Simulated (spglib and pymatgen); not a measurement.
## TmCuSn in P6₃/mmc

```cif
data_Cu2Sn2Tm2
_chemical_formula_sum 'Tm2 Cu2 Sn2'
_space_group_name_H-M_alt 'P63/mmc'
_space_group_IT_number 194
_space_group_name_Hall '-P 6c 2c'
_cell_length_a 4.45744
_cell_length_b 4.45744
_cell_length_c 7.27862
_cell_angle_alpha 90.000
_cell_angle_beta 90.000
_cell_angle_gamma 120.000
loop_
_atom_site_label
_atom_site_type_symbol
_atom_site_symmetry_multiplicity
_atom_site_Wyckoff_symbol
_atom_site_fract_x
_atom_site_fract_y
_atom_site_fract_z
_atom_site_occupancy
Tm1 Tm 2 a 0.00000 0.00000 0.00000 1
Cu1 Cu 2 c 0.33333 0.66667 0.25000 1
Sn1 Sn 2 d 0.66667 0.33333 0.25000 1
```

### Question
What layers does a cut along (110) meet, and what is the surface unit cell?

### Answer
Surface mesh 7.279 Å × 7.721 Å, angle 90.0°, area 56.19 Å². The stacking repeats (up to a lateral shift) every 2.229 Å. Layers (atoms within 0.1 Å grouped), per mesh:

| layer | height (Å) | atoms | gap to next (Å) |
|---|---|---|---|
| 1 | 0.00 | Cu2 Sn2 Tm2 | 2.23 |

Structure: Materials Project mp-1077167, relaxed with DFT. Worked out with spglib and pymatgen to 0.01 Å.
